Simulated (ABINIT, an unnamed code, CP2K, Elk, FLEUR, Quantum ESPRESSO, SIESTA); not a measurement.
RbCaI₃ (P1, 5 atoms in the cell) computed with different codes at matched settings

Self-consistent single point.

```
RbCaI3
1.0
    4.39332    -4.38915     0.00000
    4.39332     4.38915     0.00000
   -0.00628     0.00000     6.20769
Rb Ca I
1 1 3
Direct
  0.00696   0.99652   0.00310
  0.50439   0.50889   0.47859
  0.49953   0.00324   0.48004
  0.00407   0.50643   0.48594
  0.49020   0.49006   0.99021
```

Shared settings, as the unnamed code writes them: kpoints.mp_grid.grid = 2 2 2; scf.occupations.method = fixed. Potentials and cutoffs stand in the table.

| code | model | pressure (GPa) | largest force (eV/Å) | gap on the mesh (eV) | cutoff |
|---|---|---|---|---|---|
| CP2K | LDA (Pade form), GPW, DZVP-MOLOPT-PBE-GTH basis, GTH-PBE potentials (POTENTIAL_UZH) | -1.43 | 0.216 | 2.823 | grid 500 Ry |
| unnamed code | LDA (PW92), PAW files made with PBE | -1.78 | 0.188 | 3.085 | 30.9 Ry |
| SIESTA | LDA PW92, numerical atomic orbitals TZP, PseudoDojo LDA standard norm-conserving potentials (rewritten from UPF to PSML) | -1.49 | 0.405 | 2.844 | grid 300 Ry |
| Quantum ESPRESSO | LDA (PZ), GBRV 1.5 ultrasoft (LDA) pseudopotentials | -1.78 | 0.190 | 3.081 | 40 Ry |
| Elk | LDA (PW92), all-electron FP-LAPW, Elk's shipped species files, default APW+lo basis | – | – | 3.094 | default |
| ABINIT | LDA (PW92), norm-conserving pseudopotentials (PseudoDojo nc-sr-04 LDA standard) | -1.78 | 0.187 | 3.083 | 72 Ry |
| FLEUR | LDA (Perdew-Zunger), all-electron FLAPW (FLEUR), scalar-relativistic valence | – | 0.196 | 3.107 | Kmax 3.8 1/bohr |

Size of the force on each atom (eV/Å): Sizes of forces hide their directions.

```tsv
code	Rb1	Ca2	I3	I4	I5
CP2K	0.047	0.171	0.039	0.067	0.216
unnamed code	0.047	0.160	0.039	0.053	0.188
SIESTA	0.019	0.405	0.141	0.041	0.387
Quantum ESPRESSO	0.046	0.162	0.040	0.052	0.190
ABINIT	0.047	0.159	0.039	0.052	0.187
FLEUR	0.047	0.168	0.043	0.052	0.196
```

A dash marks a value that a program does not give, or that is left out as unsure.

Gaps are read on the mesh.

On the unnamed code's run: spin-orbit coupling is off.

The spread over the programs that give each value: pressure within 0.35 GPa; largest force within 0.218 eV/Å; gap on the mesh within 0.284 eV.

CP2K and SIESTA use small atom-centred bases, whose incompleteness enters pressures, forces and empty levels differently from a plane-wave cutoff. Elk and FLEUR treat all electrons, but the usual bases taken here (sphere radii, linearisation, local orbitals, empty states) were not tested for convergence, so the values are no reference for the others. The unnamed code's pressure is given at a fixed set of plane waves, as the other plane-wave codes print theirs. The same LDA comes in different parametrisations, which differ slightly. In the gap, CP2K (by 0.260) and SIESTA (by 0.240) lie more than 0.12 eV from the median of the plane-wave programs. In the force vectors, SIESTA (by 0.246) lies more than 0.08 eV/Å from the median of the plane-wave programs.

The shared mesh is coarse (it stands for a supercell whose shortest vector is 12 Å), so the values are not converged in it.

The starting cell comes from a database of computed structures (which also holds hypothetical and non-ambient phases and stackings), without a prior relaxation at this level. Its atoms were displaced at random from the sites of space group no. 8.

Keys are those of the unnamed code.
